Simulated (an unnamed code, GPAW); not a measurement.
## Geometry or basis: what sets the conductance of butane-1,4-dithiol between two Cu chains

Wanted: T(E) of butane-1,4-dithiol between two Cu chains at a relaxed geometry in two programs, beside the unrelaxed structure.

Method: unnamed-code plane waves; relaxation of the junction with the lead ends held; PAW set soft_1, in the first sound run; inputs show where later runs differ, in GPAW 26.7.0 and the unnamed code.

## (1) The structure

The cell holds 26 atoms: 12 Cu, 2 S, 8 H and 4 C. Its edges and angles: a = 10.983 Å, b = 9.378 Å, c = 34.207 Å, α = 90.0°, β = 90.0°, γ = 90.0°. Regions: left lead, 6 atoms (6 Cu); channel, 14 atoms (2 S, 8 H and 4 C); right lead, 6 atoms (6 Cu). Vacuum lies along a and b. The structure is stacked along c, and the current runs across the ab planes.

## (2) Relaxation

Transmission follows bond lengths closely, so the atoms between the held lead ends are relaxed first, from a slightly shaken start that lets symmetry break.

File input.yaml:

```yaml
crystal:
  lattice:
    - [10.983074787, 0.0, 0.0]
    - [0.0, 9.3784094895, 0.0]
    - [0.0, 0.0, 34.2073109798]
  atoms:
    - { symbol: Cu, position: [0.5, 0.5, 0.0336185443] }
    - { symbol: Cu, position: [0.5, 0.5, 0.1008556329] }
    - { symbol: Cu, position: [0.5, 0.5, 0.1680927216] }
    - { symbol: Cu, position: [0.5, 0.5, 0.2353298102] }
    - { symbol: Cu, position: [0.4947417334, 0.4903433672, 0.3035793693] }
    - { symbol: Cu, position: [0.5042687005, 0.5042529089, 0.3694272325] }
    - { symbol: S, position: [0.3570872313, 0.4152197899, 0.4149602094] }
    - { symbol: H, position: [0.3759209615, 0.6224474038, 0.4555946457] }
    - { symbol: C, position: [0.3781549616, 0.5083544495, 0.4593192242] }
    - { symbol: H, position: [0.5705869235, 0.4868288234, 0.4602008202] }
    - { symbol: H, position: [0.2903226471, 0.4813001932, 0.4776896537] }
    - { symbol: C, position: [0.493745812, 0.4597464185, 0.4809762185] }
    - { symbol: H, position: [0.4956589898, 0.3477646201, 0.4838958515] }
    - { symbol: H, position: [0.501184033, 0.6603108279, 0.5150055044] }
    - { symbol: C, position: [0.5129844168, 0.5369348786, 0.5186939267] }
    - { symbol: H, position: [0.7041005809, 0.5152306659, 0.5214349786] }
    - { symbol: H, position: [0.4337052442, 0.5146908594, 0.5411226045] }
    - { symbol: C, position: [0.6265742584, 0.4939585898, 0.5389371388] }
    - { symbol: H, position: [0.6239217667, 0.3786247453, 0.5442478681] }
    - { symbol: S, position: [0.6418580036, 0.582875325, 0.5852266105] }
    - { symbol: Cu, position: [0.5063924913, 0.493793868, 0.6303329922] }
    - { symbol: Cu, position: [0.5027322965, 0.5036388506, 0.6970693579] }
    - { symbol: Cu, position: [0.5, 0.5, 0.7646701898] }
    - { symbol: Cu, position: [0.5, 0.5, 0.8319072784] }
    - { symbol: Cu, position: [0.5, 0.5, 0.8991443671] }
    - { symbol: Cu, position: [0.5, 0.5, 0.9663814557] }
kpoints:
  mp_grid: { grid: [1, 1, 3] }
hamiltonian:
  xc: pbe
  pseudopotentials: { kind: paw, paw: { folder: soft_1 } }
scf:
  occupations: { method: fermi_dirac, width: 0.1 }
relax:
  f_tol: 0.03
  max_steps: 80
  constraints: [{ sites: [0, 1, 2, 3, 22, 23, 24, 25] }]
```

Started as:

```console
dft run input.yaml --threads 4 --pin off --max-ram 8192MiB --backend cpu --events-out ev --progress --plain --runs-dir out
```

Numbers of over 12 decimals in the logs are rounded to 6 here.

Output:

```text
Engine: dft, aarch64-unknown-linux-gnu
Pseudopotentials: kind: paw
Pseudopotential: Cu, paw, valence charge 19, recommended cutoff 420 eV (normal), soft_1/Cu.paw
Pseudopotential: S, paw, valence charge 6, recommended cutoff 420 eV (normal), soft_1/S.paw
Pseudopotential: H, paw, valence charge 1, recommended cutoff 420 eV (normal), soft_1/H.paw
Pseudopotential: C, paw, valence charge 4, recommended cutoff 420 eV (normal), soft_1/C.paw
Functional definition: PBE
  parameter kappa = 0.804
  parameter beta = 0.066725
  exchange = pbe_x(kappa = kappa, mu = beta*pi^2/3)
  correlation = pbe_c(beta = beta)
Crystal: 26 atoms, lattice volume = 3523.482 Å³
Basis set: ecut = 420 eV, 68869 PW (Γ), exchange–correlation on 150×128×480 points (8 copies of the dense FFT grid, shifted against one another)
Bands: 159, of which v1, the nominal top of the filled ones, is band 132 counted from 1 (131 counted from 0)
Symmetry: 1 space group operations
Space group: P1 (ITA 1), of the structure as read, at distance tolerance 1.5e-4 Å
k-points: 2 of 3 (time reversal used)
Non-local potential: Cu, projectors of the file, l = 0: 3, l = 1: 2, l = 2: 3, l = 3: 1
Non-local potential: S, projectors of the file, l = 0: 2, l = 1: 2, l = 2: 1
Non-local potential: H, projectors of the file, l = 0: 2, l = 1: 1
Non-local potential: C, projectors of the file, l = 0: 2, l = 1: 2, l = 2: 1
PAW form: soft (Blöchl's): semilocal exchange-correlation on the pseudo side does not see the compensation charge
PAW one-centre angular grid: Cu, 590 points (default); XC on 64 Gauss nodes
PAW one-centre angular grid: S, 110 points (default); XC on 64 Gauss nodes
PAW one-centre angular grid: H, 110 points (default); XC on 64 Gauss nodes
PAW one-centre angular grid: C, 110 points (default); XC on 64 Gauss nodes
Initial density: superposition of atomic densities (neutral atoms: chi_scale 0, normalization atom)
Initial wavefunctions: pseudopotential atomic-orbital guess
Functional: x = pbe(κ = 0.804, μ = 0.219515), c = pbe(β = 0.066725)
SCF iter   1: F=—  HF=-82426.052537 eV  |F-HF|=—  |Δ(HF+E_count)|=         —  Δρ=4.18e-2  dr2=5.73e1  ethr=3.10e-3  ⟨swp⟩=8.0  Hψ=1553  notcnv=0  defer=6
preconditioner: auto → LDOS  [metal: Δε(μ)=0.367 eV  Ē_g=5.558 eV  σ=0.100 eV  W_gap=0.49  n_scr=324 (ndim 8)  ℏωp=8.0 eV  f_vac=0.796  D(μ)=29.34/eV (n_scr^D=102)  β→1.0]
SCF iter   2: F=—  HF=-82429.727296 eV  |F-HF|=—  |Δ(HF+E_count)|=    3.67e0  Δρ=4.45e-2  dr2=9.31e1  ethr=3.10e-3  ⟨swp⟩=6.5  Hψ=938  notcnv=0  defer=13
SCF iter   3: F=—  HF=-82415.294708 eV  |F-HF|=—  |Δ(HF+E_count)|=    1.44e1  Δρ=1.55e-2  dr2=6.05e0  ethr=3.10e-3  ⟨swp⟩=4.0  Hψ=902  notcnv=0  defer=22
SCF iter   4: F=—  HF=-82415.343803 eV  |F-HF|=—  |Δ(HF+E_count)|=   4.91e-2  Δρ=1.87e-2  dr2=1.32e1  ethr=2.29e-3  ⟨swp⟩=3.5  Hψ=622  notcnv=0  defer=30
SCF iter   5: F=—  HF=-82414.562027 eV  |F-HF|=—  |Δ(HF+E_count)|=   7.82e-1  Δρ=5.78e-3  dr2=9.79e-1  ethr=2.29e-3  ⟨swp⟩=3.5  Hψ=395  notcnv=0  defer=22
SCF iter   6: F=—  HF=-82414.433286 eV  |F-HF|=—  |Δ(HF+E_count)|=   1.29e-1  Δρ=2.52e-3  dr2=4.15e-1  ethr=3.71e-4  ⟨swp⟩=2.0  Hψ=476  notcnv=0  defer=22
SCF iter   7: F=—  HF=-82414.456290 eV  |F-HF|=—  |Δ(HF+E_count)|=   2.30e-2  Δρ=2.34e-3  dr2=2.23e-1  ethr=1.57e-4  ⟨swp⟩=1.0  Hψ=366  notcnv=0  defer=23
SCF iter   8: F=—  HF=-82414.466524 eV  |F-HF|=—  |Δ(HF+E_count)|=   1.02e-2  Δρ=5.63e-4  dr2=2.15e-2  ethr=8.43e-5  ⟨swp⟩=2.0  Hψ=292  notcnv=0  defer=23
SCF iter   9: F=—  HF=-82414.471639 eV  |F-HF|=—  |Δ(HF+E_count)|=   5.11e-3  Δρ=5.29e-4  dr2=1.52e-2  ethr=8.15e-6  ⟨swp⟩=2.5  Hψ=463  notcnv=0  defer=26
SCF iter  10: F=—  HF=-82414.477859 eV  |F-HF|=—  |Δ(HF+E_count)|=   6.22e-3  Δρ=3.18e-4  dr2=4.50e-3  ethr=5.74e-6  ⟨swp⟩=1.0  Hψ=303  notcnv=0  defer=30
SCF iter  11: F=—  HF=-82414.478860 eV  |F-HF|=—  |Δ(HF+E_count)|=   1.00e-3  Δρ=1.45e-4  dr2=1.29e-3  ethr=1.70e-6  ⟨swp⟩=2.0  Hψ=330  notcnv=0  defer=30
SCF iter  12: F=—  HF=-82414.479037 eV  |F-HF|=—  |Δ(HF+E_count)|=   1.77e-4  Δρ=1.01e-4  dr2=4.26e-4  ethr=4.90e-7  ⟨swp⟩=1.5  Hψ=289  notcnv=0  defer=30
SCF iter  13: F=—  HF=-82414.479214 eV  |F-HF|=—  |Δ(HF+E_count)|=   1.77e-4  Δρ=4.54e-5  dr2=8.41e-5  ethr=1.61e-7  ⟨swp⟩=2.0  Hψ=451  notcnv=0  defer=30
SCF iter  14: F=—  HF=-82414.479251 eV  |F-HF|=—  |Δ(HF+E_count)|=   3.73e-5  Δρ=2.94e-5  dr2=2.90e-5  ethr=3.18e-8  ⟨swp⟩=2.0  Hψ=436  notcnv=0  defer=30
SCF iter  15: F=-82414.479291 eV  HF=-82414.479275 eV  |F-HF|=1.54e-5  |Δ(HF+E_count)|=   2.42e-5  Δρ=1.79e-5  dr2=1.11e-5  ethr=8.52e-9  ⟨swp⟩=4.0  Hψ=1011  notcnv=0
SCF 1 converged in 15 iterations: F = -82414.479291 eV  dr2 = 1.11e-5
  greatest PAW one-centre occupation: 1.000 electrons in one spin orbital (limit 2), on the Cu atom at site 22 (counted from 0), in its partial waves of l = 0
relax step   1: F+E_penalty+E_count = -82414.47929085 eV  Δ(F+E_penalty+E_count) = +0.000e0 eV  max|allowed force component| = 2.790e0 eV/Å  Δτ_max = 0.0000 Å  (15 SCF iters, dr2 threshold 2.25e-5 eV, accepted)
Initial density: handed on by an earlier stage of this run
Initial wavefunctions: those handed on with the density
iter 1 solved again at ethr=3.80e-4 eV; its pass at ethr=3.10e-3 eV (dr2=1.00e0 eV) is discarded
SCF iter   1: F=—  HF=-82415.376794 eV  |F-HF|=—  |Δ(HF+E_count)|=         —  Δρ=6.22e-3  dr2=1.00e0  ethr=3.80e-4  ⟨swp⟩=1.0  Hψ=1337  notcnv=0  defer=30
preconditioner: auto → LDOS  [insulator: Δε(μ)=0.445 eV  Ē_g=6.001 eV  σ=0.100 eV  W_gap=0.56  n_scr=324 (ndim 8)  ℏωp=8.1 eV  f_vac=0.817  D(μ)=15.82/eV (n_scr^D=48)  ε∞_Penn≈2.8  β→1.0]
SCF iter   2: F=—  HF=-82415.235433 eV  |F-HF|=—  |Δ(HF+E_count)|=   1.41e-1  Δρ=2.30e-3  dr2=2.05e-1  ethr=3.79e-4  ⟨swp⟩=3.0  Hψ=482  notcnv=0  defer=30
SCF iter   3: F=—  HF=-82415.280678 eV  |F-HF|=—  |Δ(HF+E_count)|=   4.52e-2  Δρ=3.48e-3  dr2=3.00e-1  ethr=7.75e-5  ⟨swp⟩=2.5  Hψ=616  notcnv=0  defer=30
SCF iter   4: F=—  HF=-82415.250253 eV  |F-HF|=—  |Δ(HF+E_count)|=   3.04e-2  Δρ=1.05e-3  dr2=3.52e-2  ethr=7.75e-5  ⟨swp⟩=2.0  Hψ=444  notcnv=0  defer=30
SCF iter   5: F=—  HF=-82415.255477 eV  |F-HF|=—  |Δ(HF+E_count)|=   5.22e-3  Δρ=5.92e-4  dr2=1.09e-2  ethr=1.33e-5  ⟨swp⟩=2.0  Hψ=351  notcnv=0  defer=30
SCF iter   6: F=—  HF=-82415.262341 eV  |F-HF|=—  |Δ(HF+E_count)|=   6.86e-3  Δρ=4.22e-4  dr2=5.82e-3  ethr=4.14e-6  ⟨swp⟩=2.0  Hψ=445  notcnv=0  defer=30
SCF iter   7: F=—  HF=-82415.265791 eV  |F-HF|=—  |Δ(HF+E_count)|=   3.45e-3  Δρ=1.95e-4  dr2=1.30e-3  ethr=2.21e-6  ⟨swp⟩=2.0  Hψ=421  notcnv=0  defer=30
[...]
relax step  13: F+E_penalty+E_count = -82416.23621559 eV  Δ(F+E_penalty+E_count) = -3.777e-2 eV  max|allowed force component| = 1.810e-1 eV/Å  Δτ_max = 0.1947 Å  (8 SCF iters, dr2 threshold 3.18e-5 eV, accepted)
relax step  14: F+E_penalty+E_count = -82416.26455522 eV  Δ(F+E_penalty+E_count) = -2.834e-2 eV  max|allowed force component| = 1.388e-1 eV/Å  Δτ_max = 0.1947 Å  (8 SCF iters, dr2 threshold 3.20e-5 eV, accepted)
relax step  15: F+E_penalty+E_count = -82416.28785492 eV  Δ(F+E_penalty+E_count) = -2.330e-2 eV  max|allowed force component| = 1.731e-1 eV/Å  Δτ_max = 0.1973 Å  (9 SCF iters, dr2 threshold 1.13e-5 eV, accepted)
relax step  16: F+E_penalty+E_count = -82416.30159039 eV  Δ(F+E_penalty+E_count) = -1.374e-2 eV  max|allowed force component| = 2.124e-1 eV/Å  Δτ_max = 0.1950 Å  (8 SCF iters, dr2 threshold 1.76e-5 eV, accepted)
relax step  17: F+E_penalty+E_count = -82416.31032354 eV  Δ(F+E_penalty+E_count) = -8.733e-3 eV  max|allowed force component| = 1.425e-1 eV/Å  Δτ_max = 0.0619 Å  (6 SCF iters, dr2 threshold 4.51e-5 eV, accepted)
relax step  18: F+E_penalty+E_count = -82416.31931675 eV  Δ(F+E_penalty+E_count) = -8.993e-3 eV  max|allowed force component| = 5.423e-2 eV/Å  Δτ_max = 0.1003 Å  (8 SCF iters, dr2 threshold 9.14e-6 eV, accepted)
relax step  19: F+E_penalty+E_count = -82416.32192306 eV  Δ(F+E_penalty+E_count) = -2.606e-3 eV  max|allowed force component| = 2.189e-2 eV/Å  Δτ_max = 0.0997 Å  (11 SCF iters, accepted)
relax step  20: F+E_penalty+E_count = -82416.32263876 eV  Δ(F+E_penalty+E_count) = -7.157e-4 eV  max|allowed force component| = 2.510e-2 eV/Å  Δτ_max = 0.0895 Å  (11 SCF iters, accepted)
SCF iter   1: F=—  HF=-82416.325227 eV  |F-HF|=—  |Δ(HF+E_count)|=         —  Δρ=7.04e-4  dr2=8.34e-3  ethr=2.93e-5  ⟨swp⟩=3.0  Hψ=596  notcnv=0  defer=28
preconditioner: auto → LDOS  [metal: Δε(μ)=0.017 eV  Ē_g=5.945 eV  σ=0.100 eV  W_gap=0.04  n_scr=324 (ndim 8)  ℏωp=8.1 eV  f_vac=0.817  D(μ)=14.08/eV (n_scr^D=32)  β→1.0]
SCF iter   2: F=—  HF=-82416.323670 eV  |F-HF|=—  |Δ(HF+E_count)|=   1.56e-3  Δρ=2.55e-4  dr2=2.81e-3  ethr=3.16e-6  ⟨swp⟩=2.0  Hψ=600  notcnv=0  defer=28
SCF iter   3: F=—  HF=-82416.323177 eV  |F-HF|=—  |Δ(HF+E_count)|=   4.93e-4  Δρ=1.63e-4  dr2=6.20e-4  ethr=1.06e-6  ⟨swp⟩=2.0  Hψ=520  notcnv=0  defer=28
SCF iter   4: F=—  HF=-82416.323086 eV  |F-HF|=—  |Δ(HF+E_count)|=   9.11e-5  Δρ=7.24e-5  dr2=1.13e-4  ethr=2.35e-7  ⟨swp⟩=2.0  Hψ=552  notcnv=0  defer=28
SCF iter   5: F=—  HF=-82416.323062 eV  |F-HF|=—  |Δ(HF+E_count)|=   2.35e-5  Δρ=1.41e-5  dr2=6.98e-6  ethr=4.27e-8  ⟨swp⟩=2.0  Hψ=418  notcnv=0  defer=28
SCF iter   6: F=—  HF=-82416.322969 eV  |F-HF|=—  |Δ(HF+E_count)|=   9.34e-5  Δρ=6.87e-6  dr2=1.48e-6  ethr=2.64e-9  ⟨swp⟩=2.0  Hψ=452  notcnv=0  defer=28
SCF iter   7: F=—  HF=-82416.322972 eV  |F-HF|=—  |Δ(HF+E_count)|=   3.67e-6  Δρ=5.82e-6  dr2=1.35e-6  ethr=5.61e-10  ⟨swp⟩=2.0  Hψ=434  notcnv=0  defer=28
SCF iter   8: F=—  HF=-82416.322973 eV  |F-HF|=—  |Δ(HF+E_count)|=   1.10e-6  Δρ=4.00e-6  dr2=5.82e-7  ethr=5.12e-10  ⟨swp⟩=1.0  Hψ=290  notcnv=0  defer=28
SCF iter   9: F=—  HF=-82416.322974 eV  |F-HF|=—  |Δ(HF+E_count)|=   5.74e-7  Δρ=1.85e-6  dr2=1.45e-7  ethr=2.21e-10  ⟨swp⟩=2.5  Hψ=408  notcnv=0  defer=28
SCF iter  10: F=-82416.322974 eV  HF=-82416.322974 eV  |F-HF|=6.66e-8  |Δ(HF+E_count)|=   1.42e-7  Δρ=9.73e-7  dr2=3.24e-8  ethr=3.79e-11  ⟨swp⟩=5.0  Hψ=1003  notcnv=0
SCF 21 converged in 10 iterations: F = -82416.322974 eV  dr2 = 3.24e-8
relax step  21: F+E_penalty+E_count = -82416.32297416 eV  Δ(F+E_penalty+E_count) = -3.354e-4 eV  max|allowed force component| = 1.705e-2 eV/Å  Δτ_max = 0.0335 Å  (10 SCF iters, accepted)
SCF converged after 10 iterations
Free energy (F): -82416.322974 eV
Harris-Foulkes:  -82416.322974 eV  (|F-HF|=6.66e-8)
Internal energy: -82415.807773 eV  (E = F + TS)
E sigma→0 (E₀):  -82416.065374 eV
Entropy (-TS):   -0.515201 eV (-19.815 meV/atom)
Fermi energy:    -3.939191 eV
--- Per-component energies (eV) ---
  E_band       = -9011.554234
  E_kinetic    = 3809.938248
  E_local      = -139647.663979  (includes V_loc(G=0)·N_el)
  E_nonlocal   = 11009.077555
  E_hartree    = 63267.189844
  E_xc         = -1221.278894
  E_vxc        = -1496.631557  (∫ρ·V_xc dr)
  E_paw        = -23543.678438  (= ΣΔE_a)
  E_vpaw       = -9220.681788  (= ΣTr[D̂ρ^β])
  E_aug_tail   = 0.003092  (compensation charges beyond the density's cutoff)
  E_ewald      = 3910.604798
  E_smearing   = -0.515201  (= −TS)
  E_closure    = -0.000000  (closes the sum)
  Σ components = -82416.322974   (vs F -82416.322974, Δ=0.00e0)
--- Forces (eV/Å), atoms counted from 1 ---
  atom   1  Cu     0.01674573     0.00642943     0.02454293
  atom   2  Cu     0.02410123     0.01051136    -0.02129385
  atom   3  Cu    -0.12255578    -0.04631172     0.01728493
  atom   4  Cu     0.09027401     0.03326108     0.34626246
  atom   5  Cu     0.01705044     0.00433951    -0.00839153
  atom   6  Cu    -0.00142673    -0.00528489    -0.00532591
  atom   7  S     -0.00324578     0.00298783    -0.00723874
  atom   8  H     -0.00171764    -0.00557980     0.00006770
  atom   9  C     -0.00606619     0.00527932     0.00929607
  atom  10  H     -0.00874926     0.00071437    -0.00244421
  atom  11  H      0.00582166    -0.00305281     0.00132432
  atom  12  C      0.00557249    -0.00166534    -0.00119365
  atom  13  H      0.00078428     0.00947603     0.00108113
  atom  14  H     -0.00059856    -0.00981202    -0.00061691
  atom  15  C     -0.00475983    -0.00047322    -0.00199981
  atom  16  H     -0.00629334     0.00333731    -0.00152329
  atom  17  H      0.00859315    -0.00056310     0.00256081
  atom  18  C      0.00461251    -0.00084837    -0.01280400
  atom  19  H      0.00175471     0.00680260    -0.00030739
  atom  20  S      0.00681487    -0.01057800     0.00951961
  atom  21  Cu    -0.00218550     0.01038216     0.00941349
  atom  22  Cu    -0.01555568    -0.00423866     0.00748274
  atom  23  Cu    -0.09086784    -0.03408159    -0.34520329
  atom  24  Cu     0.12283650     0.04569017    -0.01722844
  atom  25  Cu    -0.02415951    -0.01038127     0.02127219
  atom  26  Cu    -0.01678194    -0.00634148    -0.02453621
  max |Σ_I F_I| component: 2.00e-6 eV/Å
--- Relaxed structure (21 steps of the walk, 21 accepted, 0 SCFs on fresh bases) ---
  F+E_penalty+E_count = -82416.32297416 eV   max|allowed force component| = 1.705e-2 eV/Å
  atoms:
    - { symbol: Cu, position: [0.5, 0.5, 0.0336185443] }
    - { symbol: Cu, position: [0.5, 0.5, 0.1008556329] }
    - { symbol: Cu, position: [0.5, 0.5, 0.1680927216] }
    - { symbol: Cu, position: [0.5, 0.5, 0.235330] }
    - { symbol: Cu, position: [0.387552, 0.445957, 0.290310] }
    - { symbol: Cu, position: [0.504229, 0.472649, 0.346345] }
    - { symbol: S, position: [0.541413, 0.397082, 0.403465] }
    - { symbol: H, position: [0.527503, 0.622230, 0.438829] }
    - { symbol: C, position: [0.486940, 0.516173, 0.442760] }
    - { symbol: H, position: [0.620877, 0.439646, 0.484139] }
    - { symbol: H, position: [0.387658, 0.526918, 0.440108] }
    - { symbol: C, position: [0.521344, 0.453184, 0.482781] }
    - { symbol: H, position: [0.481850, 0.345627, 0.485292] }
    - { symbol: H, position: [0.518028, 0.653894, 0.514786] }
    - { symbol: C, position: [0.478540, 0.546335, 0.517301] }
    - { symbol: H, position: [0.612226, 0.472537, 0.559967] }
    - { symbol: H, position: [0.379006, 0.559867, 0.515943] }
    - { symbol: C, position: [0.512947, 0.483356, 0.557322] }
    - { symbol: H, position: [0.472321, 0.377338, 0.561271] }
    - { symbol: S, position: [0.458569, 0.602603, 0.596596] }
    - { symbol: Cu, position: [0.496028, 0.526607, 0.653651] }
    - { symbol: Cu, position: [0.612631, 0.553484, 0.709697] }
    - { symbol: Cu, position: [0.5, 0.5, 0.7646701898] }
    - { symbol: Cu, position: [0.5, 0.5, 0.8319072784] }
    - { symbol: Cu, position: [0.5, 0.5, 0.8991443671] }
    - { symbol: Cu, position: [0.5, 0.5, 0.9663814557] }
```

Wall time 12 min (4 threads of Arm Neoverse V1, shared host); peak memory 4.6 GiB; 46 min of CPU time.

Step by step:

```csv
step,energy less that of the first step (eV),largest force component (eV/Å)
1,0.0000,2.7902
2,-0.7869,1.2568
3,-1.0205,0.6362
4,-1.1636,0.1902
5,-1.2449,0.1621
6,-1.3231,0.1503
7,-1.4057,0.1839
8,-1.4884,0.1890
9,-1.5715,0.1277
10,-1.6317,0.1192
11,-1.6789,0.1825
12,-1.7192,0.1805
13,-1.7569,0.1810
14,-1.7853,0.1388
15,-1.8086,0.1731
16,-1.8223,0.2124
17,-1.8310,0.1425
18,-1.8400,0.0542
19,-1.8426,0.0219
20,-1.8433,0.0251
21,-1.8437,0.0170
```

The atoms that moved most (Å):

| atom | dx | dy | dz | length |
| --- | --- | --- | --- | --- |
| S7 | 2.024 | -0.170 | -0.393 | 2.069 |
| S20 | -2.013 | 0.185 | 0.389 | 2.059 |
| H19 | -1.665 | -0.012 | 0.582 | 1.764 |
| H8 | 1.665 | -0.002 | -0.574 | 1.761 |
| H11 | 1.069 | 0.428 | -1.286 | 1.726 |
| H16 | -1.009 | -0.400 | 1.318 | 1.708 |
| C18 | -1.248 | -0.099 | 0.629 | 1.401 |
| Cu22 | 1.207 | 0.467 | 0.432 | 1.365 |

This step gave:

```
free energy         : -82416.3230 eV
smearing term TS    : 0.5152 eV
symmetry operations : 1
```

The relaxation lowered the energy of the cell by 1.84 eV.

(Continued in part 2 of 4.)

[Logs are printed without paths, hosts, clocks, repeated set-up lines and the standing remarks that a program may print on its own settings, such as how far it seeks lower states.]

[Hosts, paths, dates, database ids (printed as entryN), source tags and the programs' standing remarks are cut or masked in the printed files.]
